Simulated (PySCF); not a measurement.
Gas-phase reaction: 2 AlH + C₄H₈ (cis-2-butene) → Al₂H₆ + 2 C₂H₂ (acetylene)

Computed with PySCF and rigid-rotor harmonic-oscillator thermochemistry at 1 bar. S°(298 K) at PBE0/def2-TZVP differs from the NASA 1993 table for C₄H₈ (cis-2-butene) (-6 J/mol/K); whether the harmonic model or the table's entry is off was not settled. † marks an energy on the PBE0/def2-TZVP geometry and frequencies; other levels use their own. MP2 freezes the core. 6-31G* has spherical d functions here. All species are closed-shell singlets. B3LYP is the form with VWN-RPA correlation. Al₂H₆: computed as isolated molecules; such fragments, hydroxides, amides, oligomers or adducts are transient or little studied in the gas. MP2 isn't extrapolated to the basis-set limit; its ΔH°(298 K) is 80.3 kJ in def2-SVP and 61.6 kJ in def2-TZVPP. The harmonic model lacks anharmonicity and excited electronic states, which grow with temperature; levels with a mode under 35 cm⁻¹ are left out. Internal rotation in C₄H₈ (cis-2-butene) is treated as a harmonic vibration of one conformer, which makes the entropy rough.

ΔH° and ΔS° at 298 K: B3LYP/6-31G* 159 kJ, 8 J/K; BLYP/def2-TZVP† 79 kJ, 5 J/K; HF/6-31G* 144 kJ, -1 J/K; MP2/def2-TZVPP† 62 kJ, 5 J/K; PBE/def2-SVP 140 kJ, 6 J/K; PBE0/def2-QZVP† 123 kJ, 5 J/K.

With the heat capacities included, give log10 K (1 bar) at 500, 600, 1000, 2000, 2500 K from B3LYP/6-31G*, BLYP/def2-TZVP†, HF/6-31G*, MP2/def2-TZVPP†, PBE/def2-SVP, PBE0/def2-QZVP†.


```csv
T (K),B3LYP/6-31G*,BLYP/def2-TZVP†,HF/6-31G*,MP2/def2-TZVPP†,PBE/def2-SVP,PBE0/def2-QZVP†
500,-16.0,-7.9,-14.9,-6.0,-14.1,-12.5
600,-13.1,-6.4,-12.3,-4.8,-11.5,-10.2
1000,-7.0,-3.1,-6.8,-2.2,-6.2,-5.4
2000,-2.2,-0.4,-2.4,0.0,-2.0,-1.6
2500,-1.2,0.2,-1.5,0.5,-1.1,-0.8
```
